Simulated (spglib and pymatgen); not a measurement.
# Nd(BOs)₂ structure problem

An unreduced description of a crystal follows.

```xyz
10
Lattice="-5.6016 0.1541 2.1672 -5.8166 0.8652 8.1293 -3.2088 5.6673 9.4841" Properties=species:S:1:pos:R:3 pbc="T T T"
B     -5.2866     1.8118     5.4265
B     -5.1586     0.3706     2.5756
B     -8.2172     3.4206     9.3500
B    -11.2535     5.2944    16.2655
Nd    -8.3136     3.1880    12.4016
Nd    -5.5555     5.3728    11.0467
Os    -9.2606     5.9239    16.2249
Os    -6.2020     2.8740     9.4505
Os    -4.6085     2.6369     7.2234
Os    -7.6670     5.6869    13.9978
```

Q: Determine the space group and list the independent atoms.

A: Orthorhombic, point group mmm, Pearson symbol oF40; the primitive cell holds 10 atoms. Sites, in one of the equivalent choices of origin:

Space group Fddd, origin choice 1 (No. 70); a = 6.613 Å, b = 9.114 Å, c = 10.033 Å, α = β = γ = 90.00°

```json
[
 {"atom": "Nd", "site": "8a", "symmetry": "222", "x": "0.0000", "y": "0.0000", "z": "0.0000"},
 {"atom": "B", "site": "16f", "symmetry": ".2.", "x": "0.0000", "y": "0.3150", "z": "0.0000"},
 {"atom": "Os", "site": "16g", "symmetry": "..2", "x": "0.0000", "y": "0.0000", "z": "0.3630"}
]
```

Coordinates from mp-1080515 of the Materials Project (computed, not measured). Analysis: spglib and pymatgen, 0.01 Å.
